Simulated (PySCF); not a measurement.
Al(H)(Me)2(MeCN), C4H10AlN, singlet (GFN2-xTB optimised geometry):

```
16

Al     0.096    -0.034     0.000
H      1.669    -0.034     0.000
C     -0.803     1.749     0.000
H     -0.102     2.562    -0.221
H     -1.255     1.998     0.967
H     -1.611     1.837    -0.737
C     -0.750    -1.697     0.738
H     -1.028    -1.574     1.791
H     -0.077    -2.562     0.706
H     -1.669    -2.005     0.224
C      1.036    -1.935    -3.898
C      0.498    -1.185    -2.811
N      0.057    -0.575    -1.946
H      0.941    -1.367    -4.823
H      0.498    -2.878    -3.993
H      2.089    -2.138    -3.703
```

Level of theory: PBE0/def2-TZVP (PySCF).

What are the frontier orbital energies and the dipole moment?

HOMO-2 -8.91 eV, HOMO-1 -6.77 eV, HOMO -6.75 eV, LUMO -0.74 eV, LUMO+1 -0.59 eV; dipole moment 7.39 D.

On the same geometry PBE/def2-TZVP (PySCF) gives HOMO-2 -7.50 eV, HOMO-1 -5.55 eV, HOMO -5.52 eV, LUMO -1.78 eV, LUMO+1 -1.64 eV; dipole moment 7.14 D.

Meta-Löwdin charges at PBE0/def2-TZVP: Al1 0.58, H2 -0.20, C3 -0.66, H4 0.12, H5 0.11, H6 0.11, C7 -0.66, H8 0.12, H9 0.11, H10 0.11, C11 -0.37, C12 0.23, N13 -0.12, H14 0.18, H15 0.18, H16 0.18.
